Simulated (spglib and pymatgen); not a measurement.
PmCd₃: a form to analyse

Space group P6₃/mmc (No. 194); a = b = 6.736 Å, c = 4.947 Å, α = β = 90.00°, γ = 120.00°

```
atom  site  symmetry       x       y       z
----  ----  --------  ------  ------  ------
Pm      2d      -6m2  0.6667  0.3333  0.2500
Cd      6h       mm2  0.1578  0.3156  0.2500
```

Q: Compute the powder pattern for Cu Kα radiation (λ = 1.54184 Å).

A: Simulated powder pattern, Cu Kα, λ = 1.54184 Å (kinematic, ideal powder, no thermal factors, no anomalous dispersion; the 30 strongest lines at most, above 1 %, up to 2θ = 90°):

```json
[
 {"2θ (°)": "23.58", "d (Å)": "3.773", "I/Imax (%)": "2.5", "hkl": "(1 0 -1 1)"},
 {"2θ (°)": "30.65", "d (Å)": "2.917", "I/Imax (%)": "25", "hkl": "(2 0 -2 0)"},
 {"2θ (°)": "35.74", "d (Å)": "2.512", "I/Imax (%)": "100", "hkl": "(2 0 -2 1)"},
 {"2θ (°)": "36.32", "d (Å)": "2.474", "I/Imax (%)": "22", "hkl": "(0002)"},
 {"2θ (°)": "40.93", "d (Å)": "2.205", "I/Imax (%)": "1.4", "hkl": "(2 1 -3 0)"},
 {"2θ (°)": "48.24", "d (Å)": "1.886", "I/Imax (%)": "14", "hkl": "(2 0 -2 2)"},
 {"2θ (°)": "50.43", "d (Å)": "1.810", "I/Imax (%)": "1.2", "hkl": "(3 0 -3 1)"},
 {"2θ (°)": "54.49", "d (Å)": "1.684", "I/Imax (%)": "19", "hkl": "(2 2 -4 0)"},
 {"2θ (°)": "55.86", "d (Å)": "1.646", "I/Imax (%)": "1.1", "hkl": "(2 1 -3 2)"},
 {"2θ (°)": "63.83", "d (Å)": "1.458", "I/Imax (%)": "2.8", "hkl": "(4 0 -4 0)"},
 {"2θ (°)": "64.97", "d (Å)": "1.435", "I/Imax (%)": "17", "hkl": "(2 0 -2 3)"},
 {"2θ (°)": "66.89", "d (Å)": "1.399", "I/Imax (%)": "14", "hkl": "(4 0 -4 1)"},
 {"2θ (°)": "67.26", "d (Å)": "1.392", "I/Imax (%)": "19", "hkl": "(2 2 -4 2)"},
 {"2θ (°)": "75.71", "d (Å)": "1.256", "I/Imax (%)": "3.4", "hkl": "(4 0 -4 2)"},
 {"2θ (°)": "77.12", "d (Å)": "1.237", "I/Imax (%)": "2.3", "hkl": "(0004)"},
 {"2θ (°)": "85.23", "d (Å)": "1.139", "I/Imax (%)": "2.6", "hkl": "(2 0 -2 4)"},
 {"2θ (°)": "88.75", "d (Å)": "1.102", "I/Imax (%)": "2.2", "hkl": "(4 2 -6 0)"},
 {"2θ (°)": "89.77", "d (Å)": "1.092", "I/Imax (%)": "6.7", "hkl": "(4 0 -4 3)"}
]
```

The structure is the DFT-relaxed one (GGA, GGA+U or r2SCAN) of Materials Project entry mp-1186561. Analysis: spglib and pymatgen, 0.01 Å.
